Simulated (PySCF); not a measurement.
C₂HF₄, SMILES F[C](F)C(F)F (connectivity only; charge and spin as stated), charge +1, multiplicity 1. Atoms are numbered in the order given.

```xyz
7

F      1.3704     0.0477     1.0561
C      0.7314    -0.0506     0.0000
F      1.3704     0.0477    -1.0561
C     -0.7963    -0.3586     0.0000
F     -1.2990     0.1703     1.1024
F     -1.2990     0.1703    -1.1024
H     -0.8945    -1.4694     0.0000
```
Charge +1, spin multiplicity 1.

Geometry optimised at B3LYP-D3(BJ)/def2-SVP. The spin state was assumed, not searched. The isomer is the one that the SMILES or the coordinates give; other isomers of the formula were not compared. Other conformers were not sampled.

All values below come from SMD-B3LYP/6-31G* in PySCF.

Solvation free energies are E(SMD) − E(gas) at the gas-phase geometry, for 1 M in both phases.

Rank water, 1-octanol, diethylether by solvation free energy, most negative first.

water (-69.5 kcal/mol), 1-octanol (-64.9 kcal/mol), diethylether (-54.9 kcal/mol)
